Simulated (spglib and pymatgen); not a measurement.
A powder of NdS2 is tetragonal.

Simulated powder pattern, Ag Kα, λ = 0.560885 Å (kinematic, ideal powder, no thermal factors, no anomalous dispersion; the 18 strongest lines at most, above 1 %, up to 2θ = 30°):

```tsv
2θ (°)	I/Imax (%)
7.81	28
8.99	100
11.46	43
11.73	15
12.11	22
13.88	75
14.27	51
16.23	35
18.04	15
18.58	32
20.07	13
21.25	13
21.67	31
23.03	13
24.97	9.6
26.85	13
26.99	21
29.93	11
```

**Question.** What lattice and cell parameters give these lines?

**Answer.** Centring P, a = b = 3.973 Å, c = 8.233 Å, α = β = γ = 90.00°. Lines: 7.81° (002), 8.99° (101), 11.46° (110), 11.73° (003), 12.11° (111), 13.88° (112), 14.27° (103), 16.23° (200), 18.04° (202), 18.58° (211), 20.07° (203), 21.25° (105), 21.67° (213), 23.03° (220), 24.97° (106), 26.85° (215), 26.99° (312), 29.93° (216). The structure behind the pattern has space group P4/nmm, origin choice 1 (No. 129); the lines alone need not fix it.

Structure: Materials Project mp-7698, relaxed with DFT. By spglib and pymatgen, symprec 0.01 Å.
